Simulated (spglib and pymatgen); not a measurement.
Space group P-1 (No. 2); a = 8.837 Å, b = 8.972 Å, c = 10.510 Å, α = 76.19°, β = 74.37°, γ = 79.03°

```
atom  site  symmetry       x       y       z
----  ----  --------  ------  ------  ------
Te      2i         1  0.2042  0.4604  0.0019
Te      2i         1  0.4065  0.6571  0.1970
Te      2i         1  0.3883  0.1432  0.6008
Te      2i         1  0.8130  0.0560  0.6021
Te      2i         1  0.0154  0.2474  0.8042
Te      2i         1  0.4954  0.2275  0.2051
Te      2i         1  0.2958  0.0306  0.0045
Te      2i         1  0.9011  0.1703  0.1972
Te      2i         1  0.1035  0.3700  0.3939
Te      2i         1  0.3070  0.5687  0.5918
Rh      2i         1  0.2467  0.7416  0.0075
Rh      2i         1  0.5443  0.0684  0.7947
Rh      2i         1  0.6564  0.1338  0.4146
Rh      2i         1  0.1372  0.6691  0.3869
Rh      2i         1  0.0610  0.5267  0.8028
Rh      2i         1  0.3992  0.4005  0.3966
Rh      2i         1  0.1977  0.2001  0.1968
```

Question: Expand the sites to the full conventional cell.

Answer: 34 atoms, in fractional coordinates:

| atom | x | y | z |
|---|---|---|---|
| Te | 0.2042 | 0.4604 | 0.0019 |
| Te | 0.7958 | 0.5396 | 0.9981 |
| Te | 0.4065 | 0.6571 | 0.1970 |
| Te | 0.5935 | 0.3429 | 0.8030 |
| Te | 0.3883 | 0.1432 | 0.6008 |
| Te | 0.6117 | 0.8568 | 0.3992 |
| Te | 0.1870 | 0.9440 | 0.3979 |
| Te | 0.8130 | 0.0560 | 0.6021 |
| Te | 0.0154 | 0.2474 | 0.8042 |
| Te | 0.9846 | 0.7526 | 0.1958 |
| Te | 0.4954 | 0.2275 | 0.2051 |
| Te | 0.5046 | 0.7725 | 0.7949 |
| Te | 0.2958 | 0.0306 | 0.0045 |
| Te | 0.7042 | 0.9694 | 0.9955 |
| Te | 0.0989 | 0.8297 | 0.8028 |
| Te | 0.9011 | 0.1703 | 0.1972 |
| Te | 0.1035 | 0.3700 | 0.3939 |
| Te | 0.8965 | 0.6300 | 0.6061 |
| Te | 0.3070 | 0.5687 | 0.5918 |
| Te | 0.6930 | 0.4313 | 0.4082 |
| Rh | 0.2467 | 0.7416 | 0.0075 |
| Rh | 0.7533 | 0.2584 | 0.9925 |
| Rh | 0.4557 | 0.9316 | 0.2053 |
| Rh | 0.5443 | 0.0684 | 0.7947 |
| Rh | 0.3436 | 0.8662 | 0.5854 |
| Rh | 0.6564 | 0.1338 | 0.4146 |
| Rh | 0.1372 | 0.6691 | 0.3869 |
| Rh | 0.8628 | 0.3309 | 0.6131 |
| Rh | 0.0610 | 0.5267 | 0.8028 |
| Rh | 0.9390 | 0.4733 | 0.1972 |
| Rh | 0.3992 | 0.4005 | 0.3966 |
| Rh | 0.6008 | 0.5995 | 0.6034 |
| Rh | 0.1977 | 0.2001 | 0.1968 |
| Rh | 0.8023 | 0.7999 | 0.8032 |

Coordinates from mp-1217447 of the Materials Project (computed, not measured). By spglib and pymatgen, symprec 0.01 Å.
